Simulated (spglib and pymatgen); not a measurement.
Simulated powder pattern, Cu Kα, λ = 1.54184 Å (kinematic, ideal powder, no thermal factors, no anomalous dispersion; the 14 strongest lines at most, above 1 %, up to 2θ = 90°):

```tsv
2θ (°)	I/Imax (%)
38.03	25
41.60	25
43.56	100
57.63	14
68.71	16
77.28	18
81.33	2.6
83.64	19
84.97	14
```

Task: Which structure gives this pattern?
A) MoRu3, P6₃/mmc (No. 194), a = b = 5.4642 Å, c = 4.3415 Å, α = β = 90.00°, γ = 120.00°
B) MoP, P-6m2 (No. 187), a = b = 3.2348 Å, c = 3.1823 Å, α = β = 90.00°, γ = 120.00°
C) SiRu, Pm-3m (No. 221), a = b = c = 2.9161 Å, α = β = γ = 90.00°
D) Te2Ru, Pnnm (No. 58), a = 5.3309 Å, b = 6.4375 Å, c = 4.0414 Å, α = β = γ = 90.00°

Result: A, MoRu3, P6₃/mmc (No. 194), a = b = 5.4642 Å, c = 4.3415 Å, α = β = 90.00°, γ = 120.00°

Other candidates: Te2Ru, DFT-relaxed, Materials Project mp-267; MoP, DFT-relaxed, Materials Project mp-219; SiRu, DFT-relaxed, Materials Project mp-381.

The structure is the DFT-relaxed one (GGA, GGA+U or r2SCAN) of Materials Project entry mp-975834. Worked out with spglib and pymatgen to 0.01 Å.
